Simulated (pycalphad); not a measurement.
All values are pycalphad results on the COST 507 light-alloy database (1999) (1 atm), not direct measurements. These are 1990s assessments: newer ones move some temperatures and phases. Phase fractions are per mole of atoms.

Q: Give the equilibrium state of Al-50.5Cu (at.%) at 850 K.

A: ALCU_ETA, fraction 0.999, with 50.5 Cu at.%; ALCU_THETA, fraction 0.001, with 32.9 Cu at.%.

Q: Give the equilibrium state of Al-50.5Cu (at.%) at 550 K.

A: 
```
T = 550.00 K, P = 101325 Pa, N = 1 mol of atoms
G = -38588 J/mol, H = -13831 J/mol, S = 45.01 J/(mol K)  (SER reference)
chemical potentials (J/mol): Al -26285, Cu -50647
phase             fraction      x(Al)      x(Cu)
ALCU_ETA            0.9114     0.4994     0.5006
ALCU_ZETA           0.0886     0.4500     0.5500
```

Database names, with the compositions (at.%) that they take in these runs: ALCU_ETA: Cu 50 Al 49; ALCU_THETA: Al 67 Cu 33; ALCU_ZETA: Cu 55 Al 45.
